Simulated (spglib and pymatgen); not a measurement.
Simulated powder pattern, Co Kα, λ = 1.79026 Å (kinematic, ideal powder, no thermal factors, no anomalous dispersion; the 14 strongest lines at most, above 1 %, up to 2θ = 90°):

```csv
2θ (°),I/Imax (%)
21.18,89
27.63,44
30.38,100
33.16,75
34.62,24
37.54,22
41.14,24
41.72,68
43.13,40
48.69,66
49.21,46
59.09,28
59.44,22
62.15,32
```

**Question.** Pick the candidate that matches the pattern.
A. Dy3BeCrS7, P6₃ (No. 173), a = b = 9.5840 Å, c = 6.0162 Å, α = β = 90.00°, γ = 120.00°
B. Ce3BeCrS7, P6₃ (No. 173), a = b = 9.9344 Å, c = 5.8358 Å, α = β = 90.00°, γ = 120.00°
C. Sm3BeCrS7, P6₃ (No. 173), a = b = 9.7956 Å, c = 5.9969 Å, α = β = 90.00°, γ = 120.00°

**Answer.** A, Dy3BeCrS7, P6₃ (No. 173), a = b = 9.5840 Å, c = 6.0162 Å, α = β = 90.00°, γ = 120.00°

Other candidates: Ce3BeCrS7, DFT-relaxed, Materials Project mp-1192206; Sm3BeCrS7, DFT-relaxed, Materials Project mp-1191796.

Structure: Materials Project mp-1191669, relaxed with DFT. Worked out with spglib and pymatgen to 0.01 Å.
